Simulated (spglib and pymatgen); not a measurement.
```cif
data_Ga2Yb
_chemical_formula_sum 'Yb1 Ga2'
_space_group_name_H-M_alt 'P6/mmm'
_space_group_IT_number 191
_space_group_name_Hall '-P 6 2'
_cell_length_a 4.42870
_cell_length_b 4.42870
_cell_length_c 3.74301
_cell_angle_alpha 90.000
_cell_angle_beta 90.000
_cell_angle_gamma 120.000
loop_
_atom_site_label
_atom_site_type_symbol
_atom_site_symmetry_multiplicity
_atom_site_Wyckoff_symbol
_atom_site_fract_x
_atom_site_fract_y
_atom_site_fract_z
_atom_site_occupancy
Yb1 Yb 1 a 0.00000 0.00000 0.00000 1
Ga1 Ga 2 d 0.33333 0.66667 0.50000 1
```

What layers does a cut along (001) meet, and what is the surface unit cell?

Surface mesh 4.429 Å × 4.429 Å, angle 120.0°, area 16.99 Å². The stacking repeats (up to a lateral shift) every 3.743 Å. Layers (atoms within 0.1 Å grouped), per mesh:

```json
[
 {"layer": "1", "height (Å)": "0.00", "atoms": "Ga2", "gap to next (Å)": "1.87"},
 {"layer": "2", "height (Å)": "1.87", "atoms": "Yb", "gap to next (Å)": "1.87"}
]
```

Structure: Materials Project mp-13449, relaxed with DFT. By spglib and pymatgen, symprec 0.01 Å.
